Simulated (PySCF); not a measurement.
Gas-phase reaction: 2 MoF6 + H2O2 = 2 MoOF4 + 2 F + 2 HF

Energies from PySCF, thermal terms from the rigid-rotor harmonic-oscillator model, ideal gas at 1 bar. S°(298 K) at PBE0/def2-TZVP differs from the NASA 1993 table for H2O2 (-8 J/mol/K); whether the harmonic model or the table's entry is off was not settled. † marks an energy on the PBE0/def2-TZVP geometry and frequencies; other levels use their own. MP2 and CCSD(T) freeze the core. Open shells (unrestricted): F (multiplicity 2, electronic degeneracy 6); the rest are closed-shell singlets. Spin-orbit splitting is ignored; it lowers the true energy and changes the entropy of F. B3LYP is the form with VWN-RPA correlation. Mo: scalar-relativistic def2 core potential, no spin-orbit coupling. No R ln 2 is added for the mirror-image form of H2O2. MP2 isn't extrapolated to the basis-set limit; its ΔH°(298 K) is 146.0 kJ in def2-SVP and 174.7 kJ in def2-TZVPP. CCSD(T) isn't extrapolated to the basis-set limit. The harmonic model lacks anharmonicity and excited electronic states, which grow with temperature; levels with a mode under 35 cm⁻¹ are left out. Internal rotation in H2O2 is treated as a harmonic vibration of one conformer, which makes the entropy rough. Soft modes under 120 cm⁻¹ make the harmonic entropy rough for MoF6, MoOF4. Warning, large T1 diagnostic: MoF6, MoOF4 (CCSD(T)/def2-SVP†).

```csv
level,"ΔE electronic, kJ","ΔH°(298 K), kJ","ΔS°(298 K), J/K","ΔG°(1800 K), kJ"
B3LYP/def2-TZVP†,325,307,412,-434
BLYP/def2-TZVP†,386,368,412,-374
CCSD(T)/def2-SVP†,211,193,412,-549
M06-2X/def2-TZVP†,265,247,412,-495
MP2/def2-SVP†,164,146,412,-595
PBE0/def2-QZVP†,334,316,412,-425
PBE0/def2-TZVP,317,299,412,-442
r2SCAN/def2-TZVP†,393,375,412,-366
LDA/def2-TZVP†,630,612,412,-129
ωB97M-V/def2-TZVP†,330,312,412,-430
```
ΔH° is lowest at MP2/def2-SVP† and highest at LDA/def2-TZVP†. No reference value is set beside these.
